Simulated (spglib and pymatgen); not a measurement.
**ZnCu₂ in P-3m1**

Space group P-3m1 (No. 164); a = 2.584 Å, b = 2.584 Å, c = 6.293 Å, α = 90.00°, β = 90.00°, γ = 120.00°

| atom | site | symmetry | x | y | z |
|---|---|---|---|---|---|
| Zn | 1a | -3m. | 0.0000 | 0.0000 | 0.0000 |
| Cu | 2d | 3m. | 0.6667 | 0.3333 | 0.3379 |

Problem. List all atoms of the conventional cell.

Solution. 3 atoms, in fractional coordinates:

```
atom       x       y       z
----  ------  ------  ------
Zn    0.0000  0.0000  0.0000
Cu    0.3333  0.6667  0.6621
Cu    0.6667  0.3333  0.3379
```

Structure: Materials Project mp-1215401, relaxed with DFT. Analysis: spglib and pymatgen, 0.01 Å.
